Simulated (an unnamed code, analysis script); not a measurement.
## Fixed-spin-moment curve of MnS2: cost of one run

unnamed code; unnamed-code DFT without spin polarisation; PBE+U, PAW set soft_1; PAW set soft_1. The cell holds 6 atoms.

input.yaml

```yaml
crystal:
  lattice:
    - [4.681573, 0.0, 0.0]
    - [0.0, 5.552881, 0.0]
    - [0.0, 0.0, 3.258033]
  atoms:
    - { symbol: Mn, position: [0.5, 0.5, 0.5] }
    - { symbol: Mn, position: [0.0, 0.0, 0.0] }
    - { symbol: S, position: [0.698138, 0.131618, 0.5] }
    - { symbol: S, position: [0.301862, 0.868382, 0.5] }
    - { symbol: S, position: [0.198138, 0.368382, 0.0] }
    - { symbol: S, position: [0.801862, 0.631618, 0.0] }
kpoints:
  mp_grid: { grid: [8, 7, 12] }
hamiltonian:
  xc: pbe
  hubbard:
    projectors: ortho-atomic
    sites: [{ species: Mn, l: d, u_eff: 4.0 }]
  pseudopotentials: { kind: paw, paw: { folder: soft_1 } }
scf:
  occupations: { method: fermi_dirac, width: 0.05 }
  max_iter: 120
  convergence: { dr2_threshold: 1.0e-08 }
basis:
  ecutwfc: 420.0
```

Command:

```bash
$ dft run input.yaml --threads 1 --pin off --max-ram 2560MiB --backend cpu --events-out ev --progress --plain --runs-dir out
```

For reference, a run of the same kind (6 atoms, 140 k-points, 37 bands, 1,663 plane waves and two spins; 16 SCF cycles) took 1.7 min and 0.93 GiB on the same hardware.

Q: Estimate wall time and peak memory on 1 thread of Intel Xeon Platinum 8259CL at 2.50GHz (Skylake/Cascade Lake), shared host.

A cutoff of 420 eV is a sphere of radius 10.5 Å⁻¹, so a cell of 85 Å³ holds about V·G³/6π² = 1,655 plane waves. At two electrons a band, the 54 electrons need 27 bands, and 6 more are carried. Symmetry cuts the 8×7×12 mesh from 672 to 140 points. The run has 140 k-points, 33 bands and 1,663 plane waves. Taking the work of a cycle as k-points × spins × bands × plane waves, that is 0.45 times the reference, or 45 s at the reference's 16 cycles. The run needed 14 SCF cycles, which makes it about 39 s. One copy of the wavefunctions takes 0.11 GiB at 16 bytes a coefficient, against 0.26 GiB in the reference; grids, projectors and work arrays come on top. Measured: about 51 s, with a peak of 0.68 GiB. The run took longer than this simple count says.

[Logs and program files are shortened in this print: banners, set-up blocks, solver, clock and traceback lines can be left out without a mark of their own.]

[Logs are printed without paths, hosts, clocks, repeated set-up lines and the standing remarks that a program may print on its own settings, such as how far it seeks lower states.]

[Hosts, paths, dates, database ids (printed as entryN), source tags and the programs' standing remarks are cut or masked in the printed files.]
